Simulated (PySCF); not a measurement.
Gas-phase reaction: 2 Na + 2 Cl ⇌ Na₂Cl₂

Computed with PySCF (xtb for GFN2) and rigid-rotor harmonic-oscillator thermochemistry at 1 bar. The comparison is the NASA 1993 polynomial table, which mixes measured and estimated data. † marks an energy on the PBE0/def2-TZVP geometry and frequencies; other levels use their own. CCSD(T) freezes the core. 6-31G* has spherical d functions here. Open shells (unrestricted): Na (multiplicity 2), Cl (multiplicity 2, electronic degeneracy 6); the rest are closed-shell singlets. GFN2 has no spin-polarisation term. Spin-orbit splitting is ignored; it lowers the true energy and changes the entropy of Cl. B3LYP is the form with VWN-RPA correlation. For Na the outer core is correlated in a valence basis, which is rough. CCSD(T) isn't extrapolated to the basis-set limit; its ΔH°(298 K) is -949.0 kJ in def2-SVP and -977.9 kJ in def2-TZVPP. The harmonic model lacks anharmonicity and excited electronic states, which grow with temperature; levels with a mode under 35 cm⁻¹ are left out. Soft modes under 120 cm⁻¹ make the harmonic entropy rough for Na₂Cl₂. The table's entry may be an old estimate for Na₂Cl₂ (not checked at source).

log10 K (1 bar standard state):

```csv
T (K),table,B3LYP/6-31G*,CCSD(T)/def2-SVP†,GFN2-xTB
600,72.7,67.2,66.1,76.0
800,50.4,46.3,45.4,53.0
1200,28.0,25.3,24.8,29.9
1800,13.1,11.4,11.0,14.6
2000,10.1,8.6,8.2,11.5
```
Ten kJ in ΔG° is worth 0.87 decades in K at 600 K and 0.26 at 2000 K.
